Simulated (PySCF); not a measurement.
Gas-phase reaction: SiF(OH)₃ + 4 SiF₃ → 2 SiF₂ + 3 FO + 3 SiHF₂

Computed with PySCF (xtb for GFN2) and rigid-rotor harmonic-oscillator thermochemistry at 1 bar. † marks an energy on the PBE0/def2-TZVP geometry and frequencies; other levels use their own. CCSD(T) freezes the core. Open shells (unrestricted): SiF₃ (multiplicity 2), FO (multiplicity 2), SiHF₂ (multiplicity 2); the rest are closed-shell singlets. GFN2 has no spin-polarisation term. Spin-orbit splitting is ignored; it lowers the true energy and changes the entropy of FO. B3LYP is the form with VWN-RPA correlation. SiF(OH)₃, SiHF₂: computed as isolated molecules; such fragments, hydroxides, amides, oligomers or adducts are transient or little studied in the gas. CCSD(T) isn't extrapolated to the basis-set limit.

| level | ΔH°(298 K), kJ |
|---|---|
| B3LYP/def2-TZVP† | 2531 |
| CCSD(T)/def2-SVP† | … |
| CCSD(T)/def2-TZVPP† | 2660 |
| GFN2-xTB | 2516 |
| HF/def2-TZVP† | 2555 |
| PBE0/def2-QZVP† | 2613 |
| PBE0/def2-SVP† | … |
| r2SCAN/def2-TZVP† | … |
| LDA/def2-TZVP† | 2716 |
| ωB97M-V/def2-TZVP† | 2598 |
| ωB97X-V/def2-TZVP† | … |

Task: What belongs in the gaps?

Result: 
- CCSD(T)/def2-SVP†, ΔH°(298 K), kJ: 2460
- PBE0/def2-SVP†, ΔH°(298 K), kJ: 2463
- r2SCAN/def2-TZVP†, ΔH°(298 K), kJ: 2642
- ωB97X-V/def2-TZVP†, ΔH°(298 K), kJ: 2584
